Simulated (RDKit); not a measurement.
Input file for RDKit: UFF on C3H5NO (SMILES N#CCCO).

```python
from rdkit import Chem
from rdkit.Chem import AllChem, rdDetermineBonds

blocks = [
'''10

N     2.44777692    0.19228414   -1.17987922
C     1.55161827   -0.16454529   -0.55488251
C     0.41068732   -0.62826659    0.22569694
C    -0.89884696    0.08395173   -0.14315863
O    -0.85041563    1.47936348    0.06618339
H     0.29514389   -1.70447253    0.06985426
H     0.63110216   -0.48255899    1.28712404
H    -1.10554500   -0.05317256   -1.20401247
H    -1.71197160   -0.38306938    0.42402360
H    -0.76954937    1.66048599    1.00905058
''',
]
mol = None
for b in blocks:
    f = Chem.MolFromXYZBlock(b)
    rdDetermineBonds.DetermineBonds(f, charge=0)
    mol = f if mol is None else Chem.CombineMols(mol, f)
Chem.SanitizeMol(mol)
print(Chem.MolToSmiles(Chem.RemoveHs(mol)))
ff = AllChem.UFFGetMoleculeForceField(mol, vdwThresh=100.0, ignoreInterfragInteractions=False)
e = ff.CalcEnergy()
print(f'UFF energy {e:.6f} kcal/mol')
```

Output:

```
N#CCCO
UFF energy 4.460425 kcal/mol
```

The run finished.

Cost: about 0.04 core-seconds (a rough figure).
